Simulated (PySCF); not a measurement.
Gas-phase reaction: 2 AlF2 + 3 H2 ⇌ Al2H6 + 4 F

Method: PySCF energies plus ideal-gas RRHO corrections (1 bar). † marks an energy on the PBE0/def2-TZVP geometry and frequencies; other levels use their own. MP2 and CCSD(T) freeze the core. 6-31G* has spherical d functions here. Open shells (unrestricted): AlF2 (multiplicity 2), F (multiplicity 2, electronic degeneracy 6); the rest are closed-shell singlets. Spin-orbit splitting is ignored; it lowers the true energy and changes the entropy of F. B3LYP is the form with VWN-RPA correlation. Al2H6: computed as isolated molecules; such fragments, hydroxides, amides, oligomers or adducts are transient or little studied in the gas. MP2 isn't extrapolated to the basis-set limit; its ΔH°(298 K) is 1650.5 kJ in def2-SVP and 1787.7 kJ in def2-TZVPP. CCSD(T) isn't extrapolated to the basis-set limit; its ΔH°(298 K) is 1511.6 kJ in def2-SVP and 1635.3 kJ in def2-TZVPP. The harmonic model lacks anharmonicity and excited electronic states, which grow with temperature; levels with a mode under 35 cm⁻¹ are left out.

ΔH° and ΔS° at 298 K: B3LYP/6-31G* 1650 kJ, -4 J/K; CCSD(T)/def2-SVP† 1512 kJ, -5 J/K; MP2/def2-TZVPP† 1788 kJ, -5 J/K; PBE0/def2-QZVP† 1641 kJ, -5 J/K; PBE0/def2-SVP† 1557 kJ, -5 J/K.

Task: With the heat capacities included, give log10 K (1 bar) at 600, 800, 1000, 1800, 2500 K from B3LYP/6-31G*, CCSD(T)/def2-SVP†, MP2/def2-TZVPP†, PBE0/def2-QZVP†, PBE0/def2-SVP†.

Result: 
| T (K) | B3LYP/6-31G* | CCSD(T)/def2-SVP† | MP2/def2-TZVPP† | PBE0/def2-QZVP† | PBE0/def2-SVP† |
|---|---|---|---|---|---|
| 600 | -143.9 | -131.9 | -155.9 | -143.1 | -135.9 |
| 800 | -107.9 | -98.9 | -117.0 | -107.4 | -101.9 |
| 1000 | -86.3 | -79.1 | -93.5 | -85.9 | -81.5 |
| 1800 | -47.5 | -43.5 | -51.5 | -47.2 | -44.8 |
| 2500 | -33.6 | -30.7 | -36.5 | -33.4 | -31.7 |
